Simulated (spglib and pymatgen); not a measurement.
An unreduced description of a crystal follows.

```cif
data_Si10Sr10
_chemical_formula_sum 'Si10 Sr10'
_space_group_name_H-M_alt 'P 1'
_space_group_IT_number 1
_cell_length_a 12.96647
_cell_length_b 18.01510
_cell_length_c 11.35667
_cell_angle_alpha 142.481
_cell_angle_beta 124.811
_cell_angle_gamma 90.000
loop_
_space_group_symop_operation_xyz
  'x, y, z'
loop_
_atom_site_label
_atom_site_type_symbol
_atom_site_fract_x
_atom_site_fract_y
_atom_site_fract_z
_atom_site_occupancy
Si1 Si 0.82899 0.22370 0.16063 1
Si2 Si 0.35399 0.42070 0.16063 1
Si3 Si 0.67409 0.14980 0.16063 1
Si4 Si 0.82899 0.35990 0.16063 1
Si5 Si 0.99419 0.42070 0.16063 1
Si6 Si 0.51919 0.35990 0.16063 1
Si7 Si 0.51919 0.22370 0.16063 1
Si8 Si 0.99419 0.16290 0.16063 1
Si9 Si 0.35399 0.16290 0.16063 1
Si10 Si 0.67409 0.43380 0.16063 1
Sr1 Sr 0.33979 0.98010 0.16063 1
Sr2 Sr 0.17409 0.79180 0.16063 1
Sr3 Sr 0.17409 0.29180 0.16063 1
Sr4 Sr 0.33979 0.60350 0.16063 1
Sr5 Sr 0.00839 0.98010 0.16063 1
Sr6 Sr 0.67409 0.62280 0.16063 1
Sr7 Sr 0.88279 0.79180 0.16063 1
Sr8 Sr 0.67409 0.96080 0.16063 1
Sr9 Sr 0.00839 0.60350 0.16063 1
Sr10 Sr 0.46539 0.79180 0.16063 1
```

**Question.** Determine the space group and list the independent atoms.

**Answer.** Orthorhombic, point group mmm, Pearson symbol oI40; the primitive cell holds 20 atoms. Sites, in one of the equivalent choices of origin:

Space group Immm (No. 71); a = 4.819 Å, b = 12.966 Å, c = 18.015 Å, α = 90.00°, β = 90.00°, γ = 90.00°

```tsv
atom	site	symmetry	x	y	z
Sr	8l	m..	0.0000	0.1657	0.1883
Sr	4g	m2m	0.0000	0.2913	0.0000
Sr	2a	mmm	0.0000	0.0000	0.0000
Sr	4j	mm2	0.0000	0.5000	0.1690
Sr	2c	mmm	0.0000	0.0000	0.5000
Si	8l	m..	0.0000	0.1799	0.3711
Si	8l	m..	0.5000	0.1549	0.0681
Si	4j	mm2	0.5000	0.0000	0.1420
```

Structure: Materials Project mp-570777, relaxed with DFT. By spglib and pymatgen, symprec 0.01 Å.
